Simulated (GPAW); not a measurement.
**Whose spectrum is this?**

Method: GPAW, PBE, RPA, without spin-orbit coupling, line width 0.15 eV (Lorentzian); metals get a typed carrier damping. The response is along the first axis of the cell.

| E (eV) | Im ε |
| --- | --- |
| 0.00 | 0.00 |
| 0.50 | 0.03 |
| 1.00 | 0.06 |
| 1.50 | 0.15 |
| 2.00 | 0.80 |
| 2.50 | 1.02 |
| 3.00 | 1.10 |
| 3.50 | 1.49 |
| 4.00 | 2.12 |
| 4.50 | 1.80 |
| 5.00 | 3.51 |
| 5.50 | 4.09 |
| 6.00 | 6.12 |
| 6.50 | 7.38 |
| 7.00 | 6.02 |
| 7.50 | 6.08 |
| 8.00 | 6.59 |

To which candidate does it belong?
A. NaF (Fm-3m)
B. BN (F-43m)
C. GaN (P6_3mc)

C. GaN (P6_3mc): ε∞ = 5.58 along the first axis, strongest peak along the first axis at 6.45 eV. The others: BN (F-43m), ε∞ = 4.53 along the first axis, strongest peak along the first axis at 11.91 eV; NaF (Fm-3m), ε∞ = 1.77 along the first axis, strongest peak along the first axis at 11.24 eV.

Wall times in the study that this comes from, which may hold more runs than are used here (GPAW, PBE, cutoff 500 eV), all on 1 thread of Arm Neoverse V1, shared host:

| run | formula | atoms | k-mesh | local-field cutoff | runs | wall time |
| --- | --- | --- | --- | --- | --- | --- |
| SCF | GaN | 4 | 9×9×5 | – | 4 | 18 s each |
| states at fixed density | GaN | 4 | 12×12×6 | – | 4 | 80 to 88 s each |
| dielectric function | GaN | 4 | 12×12×6 | 50 eV | 1 | 12 s |
| SCF | BN | 2 | 11×11×11 | – | 6 | 5.1 to 9.3 s each |
| states at fixed density | BN | 2 | 16×16×16 | – | 6 | 14 to 35 s each |
| dielectric function | BN | 2 | 16×16×16 | 50 eV | 1 | 3.5 s |
| SCF | NaF | 2 | 8×8×8 | – | 1 | 7.2 s |
| states at fixed density | NaF | 2 | 13×13×13 | – | 1 | 46 s |
| dielectric function | NaF | 2 | 13×13×13 | 50 eV | 1 | 7.5 s |

Each time is that of one step. Some steps read the files of earlier runs, which need not all be listed here.
